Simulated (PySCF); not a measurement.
Gas-phase reaction: 2 N + 3 C₄H₈ (cis-2-butene) ⇌ 2 (CH₃)₃N + 3 C₂H₂ (acetylene)

Method: PySCF energies plus ideal-gas RRHO corrections (1 bar). S°(298 K) at PBE0/def2-TZVP differs from the NASA 1993 table for C₄H₈ (cis-2-butene) (-6 J/mol/K); whether the harmonic model or the table's entry is off was not settled. † marks an energy on the PBE0/def2-TZVP geometry and frequencies; other levels use their own. MP2 and CCSD(T) freeze the core. 6-31G* has spherical d functions here. Open shells (unrestricted): N (multiplicity 4); the rest are closed-shell singlets. B3LYP is the form with VWN-RPA correlation. MP2 isn't extrapolated to the basis-set limit; its ΔH°(298 K) is -212.5 kJ in def2-SVP and -292.2 kJ in def2-TZVPP. CCSD(T) isn't extrapolated to the basis-set limit. The harmonic model lacks anharmonicity and excited electronic states, which grow with temperature; levels with a mode under 35 cm⁻¹ are left out. Internal rotation in C₄H₈ (cis-2-butene), (CH₃)₃N is treated as a harmonic vibration of one conformer, which makes the entropy rough.

| level | ΔE electronic, kJ | ΔH°(298 K), kJ | ΔS°(298 K), J/K | ΔG°(800 K), kJ |
|---|---|---|---|---|
| B3LYP/6-31G* | -218 | -227 | -11 | -221 |
| CCSD(T)/def2-SVP† | -157 | -164 | -17 | -151 |
| HF/6-31G* | 270 | 268 | -24 | 287 |
| M06-2X/def2-TZVP† | -289 | -296 | -17 | -283 |
| MP2/def2-SVP† | -205 | -212 | -17 | -200 |
| PBE0/def2-SVP† | -197 | -204 | -17 | -192 |
| PBE0/def2-TZVP | -225 | -232 | -17 | -219 |
| ωB97M-V/def2-TZVP† | -279 | -286 | -17 | -273 |
ΔH° is lowest at M06-2X/def2-TZVP† and highest at HF/6-31G*. No reference value is set beside these.
